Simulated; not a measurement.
CHNS, SMILES `N=C=S` (charge 0, multiplicity 1).

Cartesian coordinates (Å):
SMILES: N=C=S
```xyz
4

N     -0.7750    -0.3091    -0.0105
C      0.4005    -0.0691    -0.0022
S      1.9599     0.0938     0.0037
H     -1.5855     0.2844     0.0090
```
Charge 0, multiplicity 1.

Problem. Give the natural occupations of the active orbitals, the CASSCF energy and the corrected energy for frozen-core fic-MRCISD+Q@CASSCF(14e,12o)/cc-pVTZ // B3LYP-D3(BJ)/def2-TZVP run with an electronic-structure code.

Solution. 
natural occupations: 1.99, 1.98, 1.98, 1.98, 1.97, 1.95, 1.95, 0.07, 0.07, 0.03, 0.02, 0.02
CASSCF energy: -490.6313 Ha
corrected energy: -491.0182 Ha
weight of the reference: 0.902
